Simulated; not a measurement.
A self-consistent single point of CsI (Fm-3m, 2 atoms in the cell) with the unnamed code.

Level of theory: r2SCAN, harder PAW files (source: dft) made with PBE (plane waves; the unnamed code).

```yaml
crystal:
  lattice:
    - [0.00000, 3.75956, 3.75956]
    - [3.75956, 0.00000, 3.75956]
    - [3.75956, 3.75956, 0.00000]
  atoms:
    - { symbol: I, position: [0.00000, 0.00000, 0.00000] }
    - { symbol: Cs, position: [0.50000, 0.50000, 0.50000] }
```

Reference input (self-consistent single point, DFT, r2SCAN, plane waves, harder PAW files (source: dft) made with PBE): basis.ecutwfc = 520 eV; kpoints.mp_grid.grid = 4 4 4; hamiltonian.xc = r2scan; hamiltonian.pseudopotentials = {kind: paw, source: dft}; scf.occupations.method = cold; scf.occupations.width = 0.2 eV. This run's input differs from it in these lines:

Input for the unnamed code:
```diff
@@ -10,3 +10,3 @@
 basis:
-  ecutwfc: 520.0
+  ecutwfc: 365.0
 kpoints:
```

Output, abridged:

```
SCF iter   1: F=—  HF=-13245.162171 eV  |F-HF|=—  |Δ(HF+E_count)|=         —  Δρ=2.98e-2  dr2=2.26e0  dr2_τ=1.19e-2  ethr=3.10e-3  ⟨swp⟩=10.6  Hψ=1106  notcnv=0
all-band conjugate gradients solve this SCF's bands
preconditioner: auto → none
SCF iter   2: F=—  HF=-13244.206275 eV  |F-HF|=—  |Δ(HF+E_count)|=   9.56e-1  S|Δr|=    0.00e0  Δρ=6.67e-3  dr2=6.79e-2  dr2_τ=2.46e-3  ethr=3.10e-3  ⟨swp⟩=4.6  Hψ=452  notcnv=0
   [... lines left out ...]
SCF iter   5: F=—  HF=-13244.200537 eV  |F-HF|=—  |Δ(HF+E_count)|=   1.83e-4  S|Δr|=    0.00e0  Δρ=6.51e-5  dr2=1.98e-6  dr2_τ=1.33e-7  ethr=1.06e-6  ⟨swp⟩=3.1  Hψ=309  notcnv=0
SCF iter   6: F=—  HF=-13244.200536 eV  |F-HF|=—  |Δ(HF+E_count)|=   6.88e-7  S|Δr|=    0.00e0  Δρ=8.54e-6  dr2=4.89e-8  dr2_τ=3.05e-9  ethr=3.85e-10  ⟨swp⟩=14.8  Hψ=1192  notcnv=0
SCF iter   7: F=-13244.200536 eV  HF=-13244.200536 eV  |F-HF|=1.56e-9  |Δ(HF+E_count)|=   1.42e-8  S|Δr|=    0.00e0  Δρ=1.58e-6  dr2=3.37e-9  dr2_τ=2.05e-10  ethr=1.88e-10  ⟨swp⟩=4.1  Hψ=605  notcnv=0
SCF 1 converged in 7 iterations: F = -13244.200536 eV  dr2 = 3.37e-9
Stability not checked (fill_not_monotonic)
Free energy (F): -13244.200536 eV
Internal energy: -13244.200536 eV  (E = F + TS)
E sigma→0 (E₀):  -13244.200536 eV
Fermi energy:    4.802720 eV
--- Forces (eV/Å), atoms counted from 1 ---
  atom   1  I     -0.00000000     0.00000000    -0.00000000
  atom   2  Cs     0.00000000    -0.00000000     0.00000000
--- Stress (GPa, compression-positive) ---
        1.324574      -0.000000       0.000000
        0.000000       1.324574      -0.000000
        0.000000       0.000000       1.324574
  P = ⅓ Tr σ = 1.3246 GPa (13.246 kbar)
  The stress holds the Pulay correction. Without it, at fixed plane waves, as pw.x and ABINIT print it: P = -2.6716 GPa
```

The run converged in 7 iterations. Against the reference run the free energy rises by 151 meV/atom, the pressure hardly changes (1.34 to 1.32 GPa) and the gap on the mesh hardly changes (4.706 to 4.705 eV).

The starting cell was generated: these elements placed on a structure prototype, without a prior relaxation; it need not be a known phase or ordering of this composition. Spin-orbit coupling is off. The unnamed code's pressure includes its estimate of the finite-basis (Pulay) stress. Without the estimate this run gives -2.67 GPa. The cutoff lies below the one recommended for these files.
